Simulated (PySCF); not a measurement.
Gas-phase reaction: PH + H2 → PH3

Method: PySCF energies plus ideal-gas RRHO corrections (1 bar). 'Table' is the NASA 1993 thermochemical table (part measured, part estimated). † marks an energy on the PBE0/def2-TZVP geometry and frequencies; other levels use their own. MP2 and CCSD(T) freeze the core. 6-31G* has spherical d functions here. Open shells (unrestricted): PH (multiplicity 3); the rest are closed-shell singlets. B3LYP is the form with VWN-RPA correlation. MP2 isn't extrapolated to the basis-set limit; its ΔH°(298 K) is -208.0 kJ in def2-SVP and -223.9 kJ in def2-TZVPP. CCSD(T) isn't extrapolated to the basis-set limit; its ΔH°(298 K) is -207.1 kJ in def2-SVP and -220.5 kJ in def2-TZVPP. The harmonic model lacks anharmonicity and excited electronic states, which grow with temperature; levels with a mode under 35 cm⁻¹ are left out. The table's entry may be an old estimate for PH (not checked at source).

| level | ΔH°(298 K), kJ | minus table | ΔG°(1600 K), kJ |
|---|---|---|---|
| table | -230.7 | - | -29.8 |
| B3LYP/6-31G* | -214.8 | 15.9 | -13.8 |
| B3LYP/def2-TZVP† | -225.2 | 5.5 | -25.0 |
| CCSD(T)/def2-TZVPP† | -220.5 | 10.2 | -20.3 |
| HF/6-31G* | -128.7 | 102.0 | 74.3 |
| HF/def2-TZVP† | -138.4 | 92.3 | 61.8 |
| M06-2X/def2-TZVP† | -228.7 | 2.0 | -28.6 |
| MP2/def2-SVP† | -208.0 | 22.7 | -7.8 |
| PBE/def2-TZVP† | -235.0 | -4.3 | -34.8 |
| PBE0/def2-SVP† | -233.4 | -2.7 | -33.2 |
| PBE0/def2-TZVP | -231.6 | -0.9 | -31.4 |
| r2SCAN/def2-TZVP† | -223.9 | 6.8 | -23.8 |
